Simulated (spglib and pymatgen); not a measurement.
```
CELL_PARAMETERS angstrom
     -2.60085     2.66597     3.68561
      2.60085    -2.66597     3.68561
      2.60085     2.66597    -3.68561
ATOMIC_POSITIONS crystal
  Zr 0.37314 0.12314 0.25000
  Zr 0.62686 0.87686 0.75000
  Cr 0.00000 0.50000 0.00000
  Cr 0.00000 0.00000 0.50000
  W  0.50000 0.50000 0.00000
  W  0.00000 0.50000 0.50000
```

Question: Compute the reciprocal basis b1, b2, b3 (a_i·b_j = 2π δ_ij).

Answer: rows in 1/Å:
```
0.0000  1.1784  0.8524
1.2079  0.0000  0.8524
1.2079  1.1784  0.0000
```

Zone volume 2.427 Å⁻³.

Question: How many irreducible k-points remain of a Γ-centred 12×12×12 mesh, with time reversal?

Answer: 280 of 1728.

The structure is the DFT-relaxed one (GGA, GGA+U or r2SCAN) of Materials Project entry mp-1215268. (spglib and pymatgen; tolerance 0.01 Å.)
